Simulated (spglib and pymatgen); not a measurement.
```cif
data_Ca4Cu4Er8K4S20
_chemical_formula_sum 'K4 Ca4 Er8 Cu4 S20'
_space_group_name_H-M_alt 'Cmcm'
_space_group_IT_number 63
_space_group_name_Hall '-C 2c 2'
_cell_length_a 3.94333
_cell_length_b 13.59253
_cell_length_c 17.10832
_cell_angle_alpha 90.000
_cell_angle_beta 90.000
_cell_angle_gamma 90.000
loop_
_space_group_symop_operation_xyz
  'x, y, z'
  '-x, -y, -z'
  '-x, -y, z+1/2'
  'x, y, -z+1/2'
  'x, -y, -z'
  '-x, y, z'
  '-x, y, -z+1/2'
  'x, -y, z+1/2'
  'x+1/2, y+1/2, z'
  '-x+1/2, -y+1/2, -z'
  '-x+1/2, -y+1/2, z+1/2'
  'x+1/2, y+1/2, -z+1/2'
  'x+1/2, -y+1/2, -z'
  '-x+1/2, y+1/2, z'
  '-x+1/2, y+1/2, -z+1/2'
  'x+1/2, -y+1/2, z+1/2'
loop_
_atom_site_label
_atom_site_type_symbol
_atom_site_symmetry_multiplicity
_atom_site_Wyckoff_symbol
_atom_site_fract_x
_atom_site_fract_y
_atom_site_fract_z
_atom_site_occupancy
K1 K 4 c 0.00000 0.52399 0.25000 1
Ca1 Ca 4 a 0.00000 0.00000 0.00000 1
Er1 Er 8 f 0.00000 0.27059 0.10308 1
Cu1 Cu 4 c 0.00000 0.20358 0.75000 1
S1 S 8 f 0.00000 0.64405 0.04675 1
S2 S 8 f 0.00000 0.10444 0.63873 1
S3 S 4 c 0.00000 0.20148 0.25000 1
```

Q: How many optical modes are there at Γ, of which symmetry, and which show in IR and Raman spectra?

A: Point group mmm, 20 atoms in the primitive cell, 60 modes. Γ = 9Ag + 6B1g + 3B2g + 9B3g + 4Au + 11B1u + 11B2u + 7B3u. Acoustic: B1u + B2u + B3u. IR active: 10B1u + 10B2u + 6B3u. Raman active: 9Ag + 6B1g + 3B2g + 9B3g. Silent: 4Au. (Labels as in phonopy's character tables, standard setting.)

Structure: Materials Project mp-1211692, relaxed with DFT. (spglib and pymatgen; tolerance 0.01 Å.)
